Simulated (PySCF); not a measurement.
Gas-phase reaction: GeHCl + 2 HCl ⇌ GeHCl3 + H2

Method: PySCF energies plus ideal-gas RRHO corrections (1 bar). † marks an energy on the PBE0/def2-TZVP geometry and frequencies; other levels use their own. CCSD(T) freezes the core. 6-31G* has spherical d functions here. All species are closed-shell singlets. Ge: all electrons, no relativistic terms. GeHCl: computed as isolated molecules; such fragments, hydroxides, amides, oligomers or adducts are transient or little studied in the gas. CCSD(T) isn't extrapolated to the basis-set limit; its ΔH°(298 K) is -222.6 kJ in def2-SVP and -235.7 kJ in def2-TZVPP. The harmonic model lacks anharmonicity and excited electronic states, which grow with temperature; levels with a mode under 35 cm⁻¹ are left out.

ΔH° and ΔS° at 298 K: CCSD(T)/def2-TZVPP† -236 kJ, -178 J/K; HF/6-31G* -222 kJ, -181 J/K; M06-2X/def2-TZVP† -260 kJ, -178 J/K; PBE/def2-SVP -226 kJ, -176 J/K; PBE/def2-TZVP† -219 kJ, -178 J/K; PBE0/def2-QZVP† -225 kJ, -178 J/K.

**Question.** With the heat capacities included, give log10 K (1 bar) at 1200, 1600, 1800, 2000, 2500 K from CCSD(T)/def2-TZVPP†, HF/6-31G*, M06-2X/def2-TZVP†, PBE/def2-SVP, PBE/def2-TZVP†, PBE0/def2-QZVP†.

**Answer.** 
```csv
T (K),CCSD(T)/def2-TZVPP†,HF/6-31G*,M06-2X/def2-TZVP†,PBE/def2-SVP,PBE/def2-TZVP†,PBE0/def2-QZVP†
1200,1.4,0.7,2.5,1.1,0.7,1.0
1600,-1.0,-1.6,-0.2,-1.1,-1.5,-1.3
1800,-1.7,-2.3,-1.0,-1.9,-2.2,-2.1
2000,-2.4,-2.9,-1.7,-2.5,-2.8,-2.6
2500,-3.5,-3.9,-2.9,-3.5,-3.8,-3.7
```
